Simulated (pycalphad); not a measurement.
Source of the numbers: pycalphad with the COST 507 light-alloy database (1999); pressure 1 atm. These are 1990s assessments: newer ones move some temperatures and phases. Amounts are mole fractions of atoms.

Task: Give the equilibrium state of Al-0.2913Mg-3.554Cu (wt.%) at 587 °C.

Result: fcc, fraction 0.971, with 0.27 Mg, 2.9 Cu wt.%; liquid, fraction 0.029, with 0.90 Mg, 23.0 Cu wt.%.

Task: Give the equilibrium state of Al-0.2913Mg-3.554Cu (wt.%) at 387 °C.

Result: fcc, fraction 0.970, with 0.30 Mg, 1.4 Cu wt.%; ALCU_THETA, fraction 0.030, with no Mg, 53.5 Cu wt.%.

Database names, with the compositions (at.%) that they take in these runs: ALCU_THETA: Al 67 Cu 32. An entry "none" or "no" means that the model of the phase leaves that element out.
